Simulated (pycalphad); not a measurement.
## Effect of Zn content in Sn-Zn-Al

All values are pycalphad results on the COST 507 light-alloy database (1999) (1 atm), not direct measurements. The data set is of 1999 and partly superseded. Phase fractions are per mole of atoms.

| alloy | liquidus (°C) | first solid | solidus (°C) | phases at 217 °C |
|---|---|---|---|---|
| Sn-1.676Zn-51.57Al (wt.%) | (withheld) | fcc | (withheld) | (withheld) |
| Sn-2.532Zn-51.92Al (wt.%) | 597 | fcc | 216 | fcc 0.83, bct (Sn) 0.15, liquid 0.02 |
| Sn-3.399Zn-52.28Al (wt.%) | 596 | fcc | 213 | fcc 0.83, liquid 0.14, bct (Sn) 0.03 |
| Sn-5.17Zn-53.02Al (wt.%) | 595 | fcc | 206 | fcc 0.84, liquid 0.16 |
| Sn-10.8Zn-55.35Al (wt.%) | 592 | fcc | 197 | fcc 0.87, liquid 0.13 |
| Sn-14.83Zn-57.02Al (wt.%) | 592 | fcc | 198 | fcc 0.88, liquid 0.11, hcp (Zn) 0.01 |

Question: Complete the blanks.

Answer: 
- Sn-1.676Zn-51.57Al (wt.%), liquidus (°C): 598
- Sn-1.676Zn-51.57Al (wt.%), solidus (°C): 220
- Sn-1.676Zn-51.57Al (wt.%), phases at 217 °C: fcc 0.83, bct (Sn) 0.17
